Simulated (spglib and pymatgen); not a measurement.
```cif
data_Mn6Ni2P4
_chemical_formula_sum 'Mn6 Ni2 P4'
_space_group_name_H-M_alt 'Pmc21'
_space_group_IT_number 26
_space_group_name_Hall 'P 2c -2'
_cell_length_a 3.59873
_cell_length_b 6.90471
_cell_length_c 6.11652
_cell_angle_alpha 90.000
_cell_angle_beta 90.000
_cell_angle_gamma 90.000
loop_
_atom_site_label
_atom_site_type_symbol
_atom_site_symmetry_multiplicity
_atom_site_Wyckoff_symbol
_atom_site_fract_x
_atom_site_fract_y
_atom_site_fract_z
_atom_site_occupancy
Mn1 Mn 2 a 0.00000 0.18391 0.14072 1
Mn2 Mn 2 b 0.50000 0.08126 0.47439 1
Mn3 Mn 2 a 0.00000 0.57908 0.02904 1
Ni1 Ni 2 b 0.50000 0.68439 0.35757 1
P1 P 2 b 0.50000 0.37757 0.23556 1
P2 P 2 a 0.00000 0.12854 0.76274 1
```

### Question
Do the factor-group analysis of the Γ-point phonons.

### Answer
Point group mm2, 12 atoms in the primitive cell, 36 modes. Γ = 12A1 + 6A2 + 6B1 + 12B2. Acoustic: A1 + B1 + B2. IR active: 11A1 + 5B1 + 11B2. Raman active: 11A1 + 6A2 + 5B1 + 11B2. Silent: none. (Labels as in phonopy's character tables, standard setting.)

Structure: Materials Project mp-1221804, relaxed with DFT. Analysis: spglib and pymatgen, 0.01 Å.
